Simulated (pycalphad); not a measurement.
Computed with pycalphad from the COST 507 light-alloy database (1999), at 1 atm. The database dates from 1999; later assessments differ in places, in temperatures and in the compounds included. Kinetics are ignored, which matters at the lower temperatures.

Question: How does the equilibrium phase assembly of Ti-9.36Ta (at.%) change on cooling from 2577 °C to 277 °C?

Answer: 
| T (°C) | phases above | phases below |
|---|---|---|
| 1782.0 | liquid | bcc + liquid |
| 1741.0 | bcc + liquid | bcc |
| 760.2 | bcc | bcc + hcp |
Changes were sought between steps of 100 K, so a narrower field can be missed.
